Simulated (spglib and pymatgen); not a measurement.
Film: Sr3V2O8, R-3m, hexagonal axes (No. 166), a = b = 5.6195 Å, c = 20.1660 Å, α = β = 90.00°, γ = 120.00°.

Substrate: SrTiO3, Pm-3m (No. 221), a = b = c = 3.9127 Å, α = β = γ = 90.00°; face (001).

Q: How well do low-index faces of Sr3V2O8 match SrTiO3 (001)? Give a small common cell within about 3 % in length and 1 % in angle.

A: This is not unique; one that fits is lattice matching after Zur and McGill, cells up to 250 Å², about 3 % in length and 1 % in angle, strain as put on the film; geometry alone, chemistry at the interface ignored.

| film face | film meshes | substrate meshes | area (Å²) | side 1 (Å) | side 2 (Å) | angle (°) | strain 1 (%) | strain 2 (%) |
|---|---|---|---|---|---|---|---|---|
| (001) | 5 | 9 | 137.8 | 5.53 | 25.05 | 83.7 | -1.5 | +2.3 |
| (100) | none | – | – | – | – | – | – | – |
| (110) | none | – | – | – | – | – | – | – |
| (012) | 3 | 8 | 122.5 | 5.53 | 22.13 | 90.0 | -1.5 | -1.2 |

SrTiO3: The structure is the DFT-relaxed one (GGA, GGA+U or r2SCAN) of Materials Project entry mp-5229.

Coordinates from mp-19386 of the Materials Project (computed, not measured). Worked out with spglib and pymatgen to 0.01 Å.
